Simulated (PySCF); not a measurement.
Precursor series Zr N(CH3)2-Br. Isolated molecules, 0 K electronic values unless said otherwise. One relaxed conformer stands for each flexible species; it need not be the lowest.

Calculation: B3LYP-D3(BJ)/def2-TZVP // PBE-D3(BJ)/def2-SVP in PySCF 2.14.0. B3LYP has the VWN-RPA correlation part, as in Gaussian. 

```csv
species,LUMO (eV),coordination number,mean distance from the central atom to its bonded neighbours (Å),HOMO–LUMO gap (eV)
1 of 4 N(CH3)2 replaced by Br ([Zr(N(CH3)2)3(Br)]),…,7,2.495,5.72
2 of 4 N(CH3)2 replaced by Br ([Zr(N(CH3)2)2(Br)2]),-1.66,…,2.496,4.99
3 of 4 N(CH3)2 replaced by Br ([Zr(N(CH3)2)(Br)3]),-2.48,5,2.484,4.70
4 of 4 N(CH3)2 replaced by Br ([Zr(Br)4]),-3.10,…,2.482,…
```

Q: Complete the blanks.

A: 
- 1 of 4 N(CH3)2 replaced by Br ([Zr(N(CH3)2)3(Br)]), LUMO (eV): -0.58
- 2 of 4 N(CH3)2 replaced by Br ([Zr(N(CH3)2)2(Br)2]), coordination number: 6
- 4 of 4 N(CH3)2 replaced by Br ([Zr(Br)4]), coordination number: 4
- 4 of 4 N(CH3)2 replaced by Br ([Zr(Br)4]), HOMO–LUMO gap (eV): 5.52
